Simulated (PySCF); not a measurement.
Gas-phase reaction: 2 H₃SiCCH + 3 C₄H₈ (isobutene) ⇌ 2 (CH₃)₂SiH₂ + 4 C₃H₄ (propyne)

Computed with PySCF and rigid-rotor harmonic-oscillator thermochemistry at 1 bar. † marks an energy on the PBE0/def2-TZVP geometry and frequencies; other levels use their own. MP2 freezes the core. 6-31G* has spherical d functions here. All species are closed-shell singlets. B3LYP is the form with VWN-RPA correlation. MP2 isn't extrapolated to the basis-set limit; its ΔH°(298 K) is 165.3 kJ in def2-SVP and 138.7 kJ in def2-TZVPP. The harmonic model lacks anharmonicity and excited electronic states, which grow with temperature; levels with a mode under 35 cm⁻¹ are left out. Internal rotation in C₄H₈ (isobutene), (CH₃)₂SiH₂ is treated as a harmonic vibration of one conformer, which makes the entropy rough.

ΔH° and ΔS° at 298 K: B3LYP/def2-TZVP† 131 kJ, 176 J/K; HF/6-31G* 160 kJ, 176 J/K; MP2/def2-SVP† 165 kJ, 176 J/K.

**Question.** With the heat capacities included, give log10 K (1 bar) at 500, 600, 1000, 1200, 1800 K from B3LYP/def2-TZVP†, HF/6-31G*, MP2/def2-SVP†.

**Answer.** 
```
T (K)  B3LYP/def2-TZVP†  HF/6-31G*  MP2/def2-SVP†
-----  ----------------  ---------  -------------
500                -4.4       -7.4           -8.0
600                -2.1       -4.6           -5.1
1000                2.6        1.1            0.8
1200                3.7        2.5            2.2
1800                5.5        4.7            4.5
```
